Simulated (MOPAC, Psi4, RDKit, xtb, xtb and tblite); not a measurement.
Two geometries of C₁₀H₁₂, SMILES CC/C=C\c1ccccc1, relaxed at GFN2-xTB with one dihedral held; other torsions can differ between them too.

Structure A

```
22

C     -3.0688     0.2128    -0.6267
C     -2.0152     0.2900     0.4781
C     -1.4925    -1.0713     0.8135
C     -0.2364    -1.4591     0.6588
C      0.8481    -0.5947     0.1477
C      1.6128     0.1702     1.0214
C      2.6337     0.9716     0.5425
C      2.9032     1.0177    -0.8148
C      2.1469     0.2585    -1.6916
C      1.1262    -0.5436    -1.2135
H     -2.6330    -0.1998    -1.5338
H     -3.4592     1.2028    -0.8503
H     -3.8964    -0.4246    -0.3222
H     -1.1941     0.9348     0.1601
H     -2.4690     0.7285     1.3718
H     -2.2296    -1.7696     1.1895
H      0.0594    -2.4693     0.9166
H      1.3991     0.1357     2.0803
H      3.2204     1.5629     1.2307
H      3.7002     1.6438    -1.1884
H      2.3524     0.2921    -2.7519
H      0.5340    -1.1353    -1.8972
```

Structure B

```
22

C      3.1180     0.5380     0.2182
C      2.0542    -0.0789    -0.6905
C      1.5132    -1.3455    -0.1071
C      0.2621    -1.5547     0.2815
C     -0.8366    -0.5812     0.1915
C     -1.9681    -0.8828    -0.5617
C     -3.0038     0.0263    -0.6708
C     -2.9284     1.2484    -0.0233
C     -1.8112     1.5551     0.7346
C     -0.7711     0.6493     0.8386
H      3.9358    -0.1616     0.3784
H      3.5208     1.4440    -0.2287
H      2.6915     0.7906     1.1865
H      2.5098    -0.3077    -1.6588
H      1.2467     0.6357    -0.8556
H      2.2376    -2.1444    -0.0062
H     -0.0244    -2.5346     0.6455
H     -2.0277    -1.8358    -1.0684
H     -3.8738    -0.2185    -1.2632
H     -3.7389     1.9574    -0.1070
H     -1.7493     2.5050     1.2463
H      0.0949     0.8865     1.4392
```

Which is lower in energy at the level B3LYP-D3(BJ)/def2-SVP // GFN2-xTB (Psi4), and by how much?

B is lower, by 5.43 kJ/mol (dihedral C3–C4–C5–C6: 90° in A, 120° in B).

E(B) − E(A) in kJ/mol at the other levels, on the same two geometries: GFN2-xTB (xtb and tblite) -3.49; MMFF94 // GFN2-xTB (RDKit) 0.16; B3LYP/def2-SVP // GFN2-xTB (Psi4) -4.65; PBE/def2-SVP // GFN2-xTB (Psi4) -5.49; PBE-D3(BJ)/def2-SVP // GFN2-xTB (Psi4) -5.92; UFF // GFN2-xTB (RDKit) -5.29; PM3, restricted, heats of formation // GFN2-xTB (MOPAC) -1.59; PM7, restricted, heats of formation // GFN2-xTB (MOPAC) 0.08; GFN1-xTB // GFN2-xTB (xtb) -3.57.
